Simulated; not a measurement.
## A self-consistent single point of a sheet of Te3As2 (5 atoms in the cell) with the unnamed code

Level of theory: PBE, harder PAW files (source: dft) (plane waves; the unnamed code).

Input:

Input for the unnamed code:
```yaml
# Te3As2
crystal:
  lattice:
    - [3.896283, 0.000000, 0.000000]
    - [-1.948142, 3.374280, 0.000000]
    - [0.000000, 0.000000, 20.800667]
  atoms:
    - { symbol: As, position_ang: [-0.000002, 2.249521, 8.618777] }
    - { symbol: As, position_ang: [0.000000, 0.000000, 12.181890] }
    - { symbol: Te, position_ang: [0.000000, 0.000000, 7.000007] }
    - { symbol: Te, position_ang: [1.948143, 1.124759, 10.400334] }
    - { symbol: Te, position_ang: [-0.000002, 2.249521, 13.800660] }
basis:
  ecutwfc: 640.0 eV
kpoints:
  mp_grid:
    grid: [7, 7, 1]
hamiltonian:
  xc: pbe
  pseudopotentials:
    kind: paw
    source: dft
scf:
  occupations:
    method: methfessel_paxton
    width: 0.1 eV
output:
  forces: true
  eigenvalues: true
  stress: true
```

Output, abridged:

```
WARN the atoms were moved onto the symmetric positions of the space group found under crystal.symmetry.tolerance 1.0e-5 (fractional …
WARN dft: RAYON_NUM_THREADS=1 ignored (pool sized by the plan → 1); use --threads N
Pseudopotentials: kind: paw
Pseudopotential: As, paw, valence charge 15
Pseudopotential: Te, paw, valence charge 16
Crystal: 5 atoms, lattice volume = 273.469 Å³
Basis set: ecut = 640 eV, 9901 PW (Γ), exchange–correlation on 72×72×360 points (8 copies of the dense FFT grid, shifted against one another)
Bands: 47, of which v1, the nominal top of the filled ones, is band 39 counted from 1 (38 counted from 0)
Symmetry: 12 space group operations
Space group: P-3m1 (ITA 164), of the structure as read, at distance tolerance 6.5e-5 Å
k-points: 8 of 49
Initial density: superposition of atomic densities (neutral atoms: chi_scale 0, normalization atom)
Initial wavefunctions: pseudopotential atomic-orbital guess
Eigensolver: davidson
Functional: x = pbe(κ = 0.804, μ = 0.2195149727645171), c = pbe(β = 0.06672455060314922)
iter 1 solved again at ethr=3.98e-4 eV; its pass at ethr=3.10e-3 eV (dr2=3.10e-1 eV) is discarded
SCF iter   1: F=—  HF=-30659.236439 eV  |F-HF|=—  |Δ(HF+E_count)|=         —  Δρ=1.05e-2  dr2=3.16e-1  ethr=3.98e-4  ⟨swp⟩=1.1  Hψ=2241  notcnv=0
all-band conjugate gradients solve this SCF's bands
preconditioner: auto → Resta (q_TF=auto, 2.214 Å⁻¹)
SCF iter   2: F=—  HF=-30659.227742 eV  |F-HF|=—  |Δ(HF+E_count)|=   8.70e-3  S|Δr|=    0.00e0  Δρ=6.11e-3  dr2=1.53e-1  ethr=3.98e-4  ⟨swp⟩=2.8  Hψ=530  notcnv=0  defer=2
SCF iter   3: F=—  HF=-30659.236642 eV  |F-HF|=—  |Δ(HF+E_count)|=   8.90e-3  S|Δr|=    0.00e0  Δρ=3.72e-3  dr2=2.09e-1  ethr=1.96e-4  ⟨swp⟩=2.8  Hψ=504  notcnv=0  defer=2
SCF iter   4: F=—  HF=-30659.219304 eV  |F-HF|=—  |Δ(HF+E_count)|=   1.73e-2  S|Δr|=    0.00e0  Δρ=4.97e-4  dr2=1.33e-3  ethr=1.96e-4  ⟨swp⟩=1.6  Hψ=437  notcnv=0  defer=3
SCF iter   5: F=—  HF=-30659.219392 eV  |F-HF|=—  |Δ(HF+E_count)|=   8.82e-5  S|Δr|=    0.00e0  Δρ=2.25e-4  dr2=1.41e-4  ethr=1.70e-6  ⟨swp⟩=2.2  Hψ=677  notcnv=0  defer=3
SCF iter   6: F=—  HF=-30659.219486 eV  |F-HF|=—  |Δ(HF+E_count)|=   9.44e-5  S|Δr|=    0.00e0  Δρ=4.72e-5  dr2=8.92e-6  ethr=1.80e-7  ⟨swp⟩=2.0  Hψ=474  notcnv=0  defer=3
SCF iter   7: F=—  HF=-30659.219416 eV  |F-HF|=—  |Δ(HF+E_count)|=   7.00e-5  S|Δr|=    0.00e0  Δρ=1.34e-5  dr2=6.11e-7  ethr=1.14e-8  ⟨swp⟩=2.9  Hψ=679  notcnv=0  defer=4
SCF iter   8: F=-30659.219417 eV  HF=-30659.219417 eV  |F-HF|=3.46e-9  |Δ(HF+E_count)|=   5.53e-7  S|Δr|=    0.00e0  Δρ=2.48e-6  dr2=2.65e-8  ethr=1.28e-10  ⟨swp⟩=13.0  Hψ=2113  notcnv=0
SCF 1 converged in 8 iterations: F = -30659.219417 eV  dr2 = 2.65e-8
SCF converged after 8 iterations
Stability not checked (fill_not_monotonic)
Free energy (F): -30659.219417 eV
Harris-Foulkes:  -30659.219417 eV  (|F-HF|=3.46e-9)
Internal energy: -30659.219417 eV  (E = F + TS)
E sigma→0 (E₀):  -30659.219417 eV
Fermi energy:    3.231242 eV
Step filling:    the computed levels leave a gap of 1.0309 eV = 10.3 smearing widths
--- Per-component energies (eV) ---
  E_band       = -1766.238320
  E_kinetic    = 2019.426953
  E_local      = -58542.722879  (includes V_loc(G=0)·N_el)
  E_nonlocal   = -1465.459923
  E_hartree    = 28211.642962
  E_xc         = -1483.289042
  E_vxc        = -758.590236  (∫ρ·V_xc dr)
  E_paw        = -16242.176905  (= ΣΔE_a)
  E_vpaw       = 557.820825  (= ΣTr[D̂ρ^β])
  E_aug_tail   = 0.000651  (compensation charges beyond the density's cutoff)
  E_ewald      = 16843.358766
  E_smearing   = 0.000000  (= −TS)
  E_closure    = -0.000000  (closes the sum)
  Σ components = -30659.219417   (vs F -30659.219417, Δ=0.00e0)
--- Forces (eV/Å), atoms counted from 1 ---
  atom   1  As     0.00000000     0.00000000    -0.30533718
  atom   2  As    -0.00000000    -0.00000000     0.30533718
  atom   3  Te    -0.00000000    -0.00000000    -0.50468731
  atom   4  Te     0.00000000    -0.00000000     0.00000000
  atom   5  Te     0.00000000     0.00000000     0.50468731
  max |Σ_I F_I| component: 1.35e-28 eV/Å
--- Stress (GPa, compression-positive) ---
        3.540949       0.000000       0.000000
        0.000000       3.540949       0.000000
        0.000000       0.000000       2.648491
  P = ⅓ Tr σ = 3.2435 GPa (32.435 kbar)
  The stress holds the Pulay correction. Without it, at fixed plane waves, as pw.x and ABINIT print it: P = 3.2422 GPa
--- Band table (eV; the first three rows and the last of 8) ---
  k-point 0: bands = ["-33.9256", "-33.9256", "-33.9251", "-33.9251", "-33.9096", "-33.9096", "-33.9075", "-33.9075", "-33.9065", "-33.9009", "-33.9005", "-33.8994", "-33.8994", "-33.8740", "-33.8740", "-33.3758", "-33.3752", "-33.3693", "-33.3693", [...]
  k-point 1: bands = ["-33.9249", "-33.9247", "-33.9245", "-33.9240", "-33.9092", "-33.9089", "-33.9079", "-33.9075", "-33.9054", "-33.9006", "-33.8999", "-33.8997", "-33.8996", "-33.8738", "-33.8727", "-33.3757", "-33.3752", "-33.3701", "-33.3694", [...]
  k-point 2: bands = ["-33.9238", "-33.9237", "-33.9221", "-33.9215", "-33.9082", "-33.9081", "-33.9075", "-33.9073", "-33.9036", "-33.9014", "-33.9005", "-33.8985", "-33.8983", "-33.8733", "-33.8698", "-33.3755", "-33.3753", "-33.3720", "-33.3701", [...]
  k-point 7: bands = ["-33.9215", "-33.9215", "-33.9196", "-33.9196", "-33.9085", "-33.9083", "-33.9065", "-33.9064", "-33.9022", "-33.9016", "-33.9011", "-33.8969", "-33.8967", "-33.8708", "-33.8688", "-33.3754", "-33.3753", "-33.3730", "-33.3716", [...]
```

The run converged in 8 iterations.

The starting cell was generated: these elements placed on a structure prototype, without a prior relaxation; it need not be a known phase or ordering of this composition. Spin-orbit coupling is off.
